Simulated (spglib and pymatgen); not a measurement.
## TiBe in Pm-3m

```cif
data_BeTi
_chemical_formula_sum 'Ti1 Be1'
_space_group_name_H-M_alt 'Pm-3m'
_space_group_IT_number 221
_space_group_name_Hall '-P 4 2 3'
_cell_length_a 2.92926
_cell_length_b 2.92926
_cell_length_c 2.92926
_cell_angle_alpha 90.000
_cell_angle_beta 90.000
_cell_angle_gamma 90.000
loop_
_atom_site_label
_atom_site_type_symbol
_atom_site_symmetry_multiplicity
_atom_site_Wyckoff_symbol
_atom_site_fract_x
_atom_site_fract_y
_atom_site_fract_z
_atom_site_occupancy
Ti1 Ti 1 b 0.50000 0.50000 0.50000 1
Be1 Be 1 a 0.00000 0.00000 0.00000 1
```

### Question
Decompose the zone-centre vibrations into irreducible representations and say which are IR or Raman active.

### Answer
Point group m-3m, 2 atoms in the primitive cell, 6 modes. Γ = 2T1u. Acoustic: T1u. IR active: T1u. Raman active: none. Silent: none. (Labels as in phonopy's character tables, standard setting.)

### Question
Which tensor components does the point group allow?

### Answer
```
Item                                                                                    Value
------------------------  -------------------------------------------------------------------
Point group                                                                              m-3m
Centre of inversion                                                                       yes
Chiral (Sohncke) group                                                                     no
Spontaneous polarisation                                                            forbidden
Dielectric tensor                                       1 independent; non-zero ε11, ε22, ε33
Piezoelectric tensor                                                                 all zero
Elastic tensor            3 independent; non-zero C11, C12, C13, C22, C23, C33, C44, C55, C66
```

(Cartesian frame: a along x, b in the xy plane; Voigt indices.)

Coordinates from mp-11279 of the Materials Project (computed, not measured). By spglib and pymatgen, symprec 0.01 Å.
